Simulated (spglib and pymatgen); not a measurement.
# PrDyAl$_{4}$ structure problem

This cell was written in a non-standard basis with a shifted origin.

```
CELL_PARAMETERS angstrom
     -3.97224    -3.97224     0.00000
      0.00000    -3.97224     3.97224
      0.00000     3.97224     3.97224
ATOMIC_POSITIONS crystal
  Al 0.55343 0.39614 0.52635
  Al 0.05395 0.39614 0.52635
  Al 0.05395 0.89562 0.52635
  Al 0.55343 0.39614 0.02583
  Dy 0.80369 0.77101 0.90122
  Pr 0.30369 0.02101 0.15122
```

Problem. Find the space group, the conventional cell and the occupied Wyckoff positions.

Solution. Cubic, point group -43m, Pearson symbol cF24; the primitive cell holds 6 atoms. Sites, in one of the equivalent choices of origin:

Space group F-43m (No. 216); a = b = c = 7.944 Å, α = β = γ = 90.00°

| atom | site | symmetry | x | y | z |
|---|---|---|---|---|---|
| Pr | 4a | -43m | 0.0000 | 0.0000 | 0.0000 |
| Dy | 4c | -43m | 0.2500 | 0.2500 | 0.2500 |
| Al | 16e | .3m | 0.6249 | 0.6249 | 0.6249 |

Structure: Materials Project mp-1219953, relaxed with DFT. (spglib and pymatgen; tolerance 0.01 Å.)
